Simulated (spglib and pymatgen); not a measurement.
## Eu₅(ZrS₄)₃: a form to analyse

```
Eu5(ZrS4)3
1.0
   11.73193     0.00000     0.00000
   -5.86596    10.16015     0.00000
    0.00000     0.00000     3.91647
Eu Zr S
5 3 12
Direct
  0.28697   0.28697   0.00000
  0.00000   0.71303   0.00000
  0.71303   0.00000   0.00000
  0.66667   0.33333   0.00000
  0.33333   0.66667   0.00000
  0.67508   0.67508   0.50000
  0.00000   0.32492   0.50000
  0.32492   0.00000   0.50000
  0.74872   0.19631   0.50000
  0.44760   0.25128   0.50000
  0.80369   0.55240   0.50000
  0.19631   0.74872   0.50000
  0.25128   0.44760   0.50000
  0.55240   0.80369   0.50000
  0.82226   0.82226   0.00000
  0.00000   0.17774   0.00000
  0.17774   0.00000   0.00000
  0.53305   0.53305   0.00000
  0.00000   0.46695   0.00000
  0.46695   0.00000   0.00000
```

Problem. Give the reciprocal lattice vectors (with 2π) and the volume of the Brillouin zone.

Solution. rows in 1/Å:
```
0.5356  0.3092  0.0000
0.0000  0.6184  0.0000
0.0000  0.0000  1.6043
```

Zone volume 0.5313 Å⁻³.

Problem. Reduce the Γ-centred 4×4×10 Monkhorst–Pack mesh by symmetry and time reversal: how many points are left?

Solution. 24 of 160.

Coordinates from mp-1189832 of the Materials Project (computed, not measured). Analysis: spglib and pymatgen, 0.01 Å.
